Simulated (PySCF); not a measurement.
Gas-phase reaction: CrO2F2 + FO = CrO3 + 3 F

Energies from PySCF, thermal terms from the rigid-rotor harmonic-oscillator model, ideal gas at 1 bar. † marks an energy on the PBE0/def2-TZVP geometry and frequencies; other levels use their own. Open shells (unrestricted): FO (multiplicity 2), F (multiplicity 2); the rest are closed-shell singlets. Spin-orbit splitting is ignored; it lowers the true energy and changes the entropy of FO, F. Strong static correlation: CrO3.

PBE/def2-TZVP† gives ΔH°(298 K) = 774 kJ.

Task: What do PBE0/def2-QZVP†, M06-2X/def2-TZVP†, PBE0/def2-TZVP give?

Result: PBE0/def2-QZVP†: 693 kJ; M06-2X/def2-TZVP†: 674 kJ; PBE0/def2-TZVP: 686 kJ. For scale, ΔH°(298 K) is 774 kJ at this level, 694 kJ at ωB97M-V/def2-TZVP†, and runs from 353 to 949 kJ over the 20 levels computed.
